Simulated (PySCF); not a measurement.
Gas-phase reaction: (CH₃)₂Si = CH₃SiH₂ + CH

Method: PySCF energies (xtb for GFN2) plus ideal-gas RRHO corrections (1 bar). † marks an energy on the PBE0/def2-TZVP geometry and frequencies; other levels use their own. Open shells (unrestricted): CH₃SiH₂ (multiplicity 2), CH (multiplicity 2, electronic degeneracy 4); the rest are closed-shell singlets. GFN2 has no spin-polarisation term. Spin-orbit splitting is ignored; it lowers the true energy and changes the entropy of CH. B3LYP is the form with VWN-RPA correlation. No R ln 2 is added for the mirror-image form of (CH₃)₂Si. (CH₃)₂Si, CH₃SiH₂: computed as isolated molecules; such fragments, hydroxides, amides, oligomers or adducts are transient or little studied in the gas. The harmonic model lacks anharmonicity and excited electronic states, which grow with temperature; levels with a mode under 35 cm⁻¹ are left out. Internal rotation in (CH₃)₂Si, CH₃SiH₂ is treated as a harmonic vibration of one conformer, which makes the entropy rough. Warning, spin contamination: CH (B3LYP/def2-TZVP†, BLYP/def2-TZVP†, PBE0/def2-QZVP†, PBE0/def2-TZVP, r2SCAN/def2-TZVP†, LDA/def2-TZVP†, ωB97M-V/def2-TZVP†).

```tsv
level	ΔE electronic, kJ	ΔH°(298 K), kJ	ΔS°(298 K), J/K	ΔG°(600 K), kJ
B3LYP/def2-TZVP†	601	571	154	478
BLYP/def2-TZVP†	599	570	154	477
GFN2-xTB	705	672	148	582
PBE0/def2-QZVP†	624	594	154	501
PBE0/def2-TZVP	623	593	154	500
r2SCAN/def2-TZVP†	605	576	154	483
LDA/def2-TZVP†	731	701	154	608
ωB97M-V/def2-TZVP†	633	604	154	511
```
ΔH° is lowest at BLYP/def2-TZVP† and highest at LDA/def2-TZVP†. No reference value is set beside these.
